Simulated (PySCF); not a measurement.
Gas-phase reaction: 2 SiO2 + 2 SiH3 + H2 = 4 H2SiO

Method: PySCF energies (xtb for GFN2) plus ideal-gas RRHO corrections (1 bar). † marks an energy on the PBE0/def2-TZVP geometry and frequencies; other levels use their own. Open shells (unrestricted): SiH3 (multiplicity 2); the rest are closed-shell singlets. GFN2 has no spin-polarisation term. H2SiO: computed as isolated molecules; such fragments, hydroxides, amides, oligomers or adducts are transient or little studied in the gas.

ωB97M-V/def2-TZVP† gives ΔH°(298 K) = -249 kJ.

Q: What do HF/def2-TZVP†, PBE0/def2-QZVP†, GFN2-xTB give?

A: HF/def2-TZVP†: -196 kJ; PBE0/def2-QZVP†: -219 kJ; GFN2-xTB: -463 kJ. For scale, ΔH°(298 K) is -249 kJ at this level, -250 kJ at ωB97X-V/def2-TZVP†, and runs from -463 to -193 kJ over the 20 levels computed.
